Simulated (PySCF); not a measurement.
Gas-phase reaction: 4 SnHCl + H2 = SnCl4 + 3 SnH2

Method: PySCF energies (xtb for GFN2) plus ideal-gas RRHO corrections (1 bar). † marks an energy on the PBE0/def2-TZVP geometry and frequencies; other levels use their own. MP2 and CCSD(T) freeze the core. All species are closed-shell singlets. B3LYP is the form with VWN-RPA correlation. Sn: scalar-relativistic def2 core potential, no spin-orbit coupling. SnHCl, SnH2: computed as isolated molecules; such fragments, hydroxides, amides, oligomers or adducts are transient or little studied in the gas. MP2 isn't extrapolated to the basis-set limit; its ΔH°(298 K) is 86.7 kJ in def2-SVP and 135.2 kJ in def2-TZVPP. CCSD(T) isn't extrapolated to the basis-set limit; its ΔH°(298 K) is 92.9 kJ in def2-SVP and 118.7 kJ in def2-TZVPP. The harmonic model lacks anharmonicity and excited electronic states, which grow with temperature; levels with a mode under 35 cm⁻¹ are left out. Soft modes under 120 cm⁻¹ make the harmonic entropy rough for SnCl4.

| level | ΔE electronic, kJ | ΔH°(298 K), kJ | ΔS°(298 K), J/K | ΔG°(2000 K), kJ |
|---|---|---|---|---|
| B3LYP/def2-TZVP† | 180 | 178 | -170 | 502 |
| CCSD(T)/def2-SVP† | 95 | 93 | -170 | 417 |
| CCSD(T)/def2-TZVPP† | 120 | 119 | -170 | 443 |
| GFN2-xTB | 285 | 289 | -162 | 603 |
| HF/def2-TZVP† | 125 | 123 | -170 | 448 |
| M06-2X/def2-TZVP† | 145 | 143 | -170 | 467 |
| MP2/def2-TZVPP† | 137 | 135 | -170 | 460 |
| PBE0/def2-QZVP† | 146 | 144 | -170 | 469 |
| r2SCAN/def2-TZVP† | 148 | 146 | -170 | 471 |
| LDA/def2-TZVP† | 131 | 130 | -170 | 454 |
| ωB97M-V/def2-TZVP† | 131 | 129 | -170 | 454 |
ΔH° is lowest at CCSD(T)/def2-SVP† and highest at GFN2-xTB. No reference value is set beside these.
